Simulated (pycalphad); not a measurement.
# Phase fractions of Al-7.05Fe-1.37Cu-0.58Mg (at.%)

Source of the numbers: pycalphad with the COST 507 light-alloy database (1999); pressure 1 atm. The database dates from 1999; later assessments differ in places, in temperatures and in the compounds included. Not assessed as a whole: an extrapolation from subsystems, which can miss ternary compounds. Phase fractions are per mole of atoms. Kinetics are ignored, which matters at the lower temperatures.

```tsv
T (K)	liquid	AL13FE4	fcc	ALCU_THETA	SPHASE
1250	1.000	-	-	-	-
1200	0.922	0.078	-	-	-
1150	0.853	0.147	-	-	-
1100	0.805	0.195	-	-	-
1050	0.770	0.230	-	-	-
1000	0.746	0.254	-	-	-
950	0.729	0.271	-	-	-
900	0.305	0.293	0.403	-	-
850	0.043	0.297	0.660	-	-
800	-	0.298	0.702	-	-
750	-	0.298	0.691	0.011	-
700	-	0.299	0.678	0.023	-
650	-	0.299	0.671	0.030	-
600	-	0.299	0.665	0.034	0.002
550	-	0.300	0.660	0.031	0.010
500	-	0.300	0.657	0.028	0.016
450	-	0.300	0.655	0.026	0.020
400	-	0.300	0.654	0.025	0.022
350	-	0.300	0.653	0.024	0.023
```

Database names, with the compositions (at.%) that they take in these runs: AL13FE4: Al 76 Fe 24; ALCU_THETA: Al 67 Cu 32; SPHASE: Al 50 Cu 25 Mg 25.
